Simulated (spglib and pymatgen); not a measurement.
```
CELL_PARAMETERS angstrom
      3.75622     0.00000     0.00000
      0.00000     3.75622     0.00000
      0.00000     0.00000     3.75622
ATOMIC_POSITIONS crystal
  La 0.00000 0.00000 0.00000
  Zn 0.50000 0.50000 0.50000
```

Question: Convert this structure to an XYZ file.

Answer: 
```xyz
2
Lattice="3.7562 0.0000 0.0000 0.0000 3.7562 0.0000 0.0000 0.0000 3.7562" Properties=species:S:1:pos:R:3 pbc="T T T"
La     0.0000     0.0000     0.0000
Zn     1.8781     1.8781     1.8781
```

Coordinates from mp-2615 of the Materials Project (computed, not measured). By spglib and pymatgen, symprec 0.01 Å.
